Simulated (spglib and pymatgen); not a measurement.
```
CELL_PARAMETERS angstrom
      9.28246     0.00000     0.00000
      0.00000     2.85585     0.00000
     -0.30653     0.00000     9.36943
ATOMIC_POSITIONS crystal
  Mn 0.00000 0.50000 0.50000
  Mn 0.98690 0.00000 0.23520
  Mn 0.01310 0.00000 0.76480
  Mn 0.50000 0.00000 0.00000
  Mn 0.23430 0.50000 0.02080
  Mn 0.76570 0.50000 0.97920
  O  0.90830 0.50000 0.84030
  O  0.09170 0.50000 0.15970
  O  0.90250 0.00000 0.58970
  O  0.09750 0.00000 0.41030
  O  0.88960 0.50000 0.32580
  O  0.11040 0.50000 0.67420
  O  0.85280 0.00000 0.07950
  O  0.14720 0.00000 0.92050
  O  0.59980 0.50000 0.09370
  O  0.40020 0.50000 0.90630
  O  0.33500 0.00000 0.11440
  O  0.66500 0.00000 0.88560
```

Question: Compute the reciprocal basis b1, b2, b3 (a_i·b_j = 2π δ_ij).

Answer: rows in 1/Å:
```
0.6769  0.0000  0.0221
0.0000  2.2001  0.0000
0.0000  0.0000  0.6706
```

Zone volume 0.9987 Å⁻³.

Question: Reduce the Γ-centred 3×8×3 Monkhorst–Pack mesh by symmetry and time reversal: how many points are left?

Answer: 25 of 72.

Structure: Materials Project mp-796336, relaxed with DFT. Analysis: spglib and pymatgen, 0.01 Å.
